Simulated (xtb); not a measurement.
CCl2F2, charge -1, doublet, at the geometry of the source list (a state made from the parent by changing its charge; the spin is typed, not shown lowest); GFN1-xTB run with xtb.

Here is a job for xtb.
```
$ xtb mol.xyz --gfn 1 --chrg -1 --uhf 1 --acc 0.0001 --json

# file mol.xyz
5

F     -0.06370000    -0.92590000    -1.02210000
C     -0.00730000    -0.08000000     0.00410000
F     -0.09460000    -0.81350000     1.11140000
Cl    -1.37300000     1.04080000    -0.07470000
Cl     1.53870000     0.77860000    -0.01870000
```

Output, abridged:

```
   ID    Z sym.   atoms
    1    9 F      1, 3
    2    6 C      2
    3   17 Cl     4, 5

           -------------------------------------------------
          |                Calculation Setup                |
           -------------------------------------------------

           -------------------------------------------------
          |                 G F N 1 - x T B                 |
           -------------------------------------------------

          ...................................................
          :                      SETUP                      :
          :.................................................:
          :  # basis functions                  32          :
          :  # atomic orbitals                  30          :
          :  # shells                           12          :
          :  # electrons                        33          :
          :  # halogen bonds                     0          :
          :  max. iterations                   250          :
          :  Hamiltonian                  GFN1-xTB          :
          :  restarted?                      false          :
          :  GBSA solvation                  false          :
          :  PC potential                    false          :
          :  electronic temp.          300.0000000     K    :
          :  accuracy                    0.0001000          :
          :  -> integral cutoff          0.6500000E+02      :
          :  -> integral neglect         0.1000000E-11      :
          :  -> SCF convergence          0.1000000E-09 Eh   :
          :  -> wf. convergence          0.2000000E-08 e    :
          :  Broyden damping             0.4000000          :
          :  net charge                         -1          :
          :  unpaired electrons                  1          :
          ...................................................

 iter      E             dE          RMSdq      gap      omega  full diag
   1    -20.9548062 -0.209548E+02  0.585E+00    1.26       0.0  T
   2    -21.0682204 -0.113414E+00  0.290E+00    1.40       1.0  T
   3    -21.0710130 -0.279257E-02  0.154E+00    1.40       1.0  T
   4    -21.0712001 -0.187052E-03  0.217E-01    1.40       1.0  T
   5    -21.0713040 -0.103940E-03  0.588E-02    1.40       1.0  T
   6    -21.0713238 -0.198140E-04  0.709E-03    1.40       6.3  T
   7    -21.0713239 -0.118222E-06  0.457E-03    1.40       9.8  T
   8    -21.0713240 -0.846219E-07  0.946E-06    1.40    4729.4  T
   9    -21.0713240  0.213163E-12  0.104E-05    1.40    4285.9  T
  10    -21.0713240 -0.415668E-12  0.105E-06    1.40   42517.0  T
  11    -21.0713240 -0.106581E-13  0.637E-09    1.40  100000.0  T
  12    -21.0713240  0.177636E-13  0.125E-10    1.40  100000.0  T

   *** convergence criteria satisfied after 12 iterations ***

         :::::::::::::::::::::::::::::::::::::::::::::::::::::
         ::                     SUMMARY                     ::
         :::::::::::::::::::::::::::::::::::::::::::::::::::::
         :: total energy             -21.041315408758 Eh    ::
         :: gradient norm              0.158431331330 Eh/a0 ::
         :: HOMO-LUMO gap              1.399572835281 eV    ::
         ::.................................................::
         :: SCC energy               -21.071324013893 Eh    ::
         :: -> electrostatic           0.134419665530 Eh    ::
         :: repulsion energy           0.031531521911 Eh    ::
         :: dispersion energy         -0.001522916776 Eh    ::
         :: halogen bond corr.         0.000000000000 Eh    ::
         :: add. restraining           0.000000000000 Eh    ::
         :: total charge              -1.000000000000 e     ::
         :::::::::::::::::::::::::::::::::::::::::::::::::::::

           -------------------------------------------------
          |                Property Printout                |
           -------------------------------------------------

    * Orbital Energies and Occupations

         #    Occupation            Energy/Eh            Energy/eV
      -------------------------------------------------------------
         1        2.0000           -0.7000222             -19.0486
       ...           ...                  ...                  ...
         5        2.0000           -0.4741457             -12.9022
         6        2.0000           -0.4262520             -11.5989
         7        2.0000           -0.4247309             -11.5575
         8        2.0000           -0.4225787             -11.4990
         9        2.0000           -0.3704362             -10.0801
        10        2.0000           -0.3544952              -9.6463
        11        2.0000           -0.3526269              -9.5955
        12        2.0000           -0.3145846              -8.5603
        13        2.0000           -0.2973036              -8.0900
        14        2.0000           -0.2943638              -8.0100
        15        2.0000           -0.2885189              -7.8510
        16        2.0000           -0.2785515              -7.5798
        17        1.0000           -0.0234605              -0.6384 (HOMO)
        18                          0.0279728               0.7612 (LUMO)
        19                          0.1322691               3.5992
        20                          0.1510693               4.1108
        21                          0.1740234               4.7354
        22                          0.1746217               4.7517
        23                          0.1757762               4.7831
        24                          0.1769358               4.8147
        25                          0.1800319               4.8989
        26                          0.1873629               5.0984
        27                          0.2933804               7.9833
        28                          0.3333205               9.0701
       ...                                ...                  ...
        30                          0.4200041              11.4289
      -------------------------------------------------------------
                  HL-Gap            0.0514334 Eh            1.3996 eV
             Fermi-level           -0.0743749 Eh           -2.0238 eV

  Mulliken/CM5 charges         n(s)   n(p)   n(d)
     1F    -0.29401 -0.31676   1.823  5.471  0.000
     2C     0.55899  0.59696   1.185  2.256  0.000
     3F    -0.29400 -0.31675   1.823  5.471  0.000
     4Cl   -0.48542 -0.48166   1.951  5.411  0.123
     5Cl   -0.48556 -0.48180   1.951  5.411  0.123

Wiberg/Mayer (AO) data.
largest (>0.10) Wiberg bond orders for each atom

 ---------------------------------------------------------------------------
     #   Z sym  total        # sym  WBO       # sym  WBO       # sym  WBO
 ---------------------------------------------------------------------------
     1   9 F    1.030 --     2 C    0.928
     2   6 C    3.473 --     3 F    0.928     1 F    0.928     4 Cl   0.809
                             5 Cl   0.809
     3   9 F    1.030 --     2 C    0.928
     4  17 Cl   1.032 --     2 C    0.809     5 Cl   0.159
     5  17 Cl   1.031 --     2 C    0.809     4 Cl   0.159
 ---------------------------------------------------------------------------

Topologies differ in total number of bonds
Writing topology from bond orders to xtbtopo.mol

 dipole moment from electron density (au)
     X       Y       Z
  -0.1240  -1.3547   0.0696  total (Debye):    3.462

           -------------------------------------------------
          | TOTAL ENERGY              -21.041315408758 Eh   |
          | GRADIENT NORM               0.158431331330 Eh/α |
          | HOMO-LUMO GAP               1.399572835281 eV   |
           -------------------------------------------------

normal termination of xtb
```
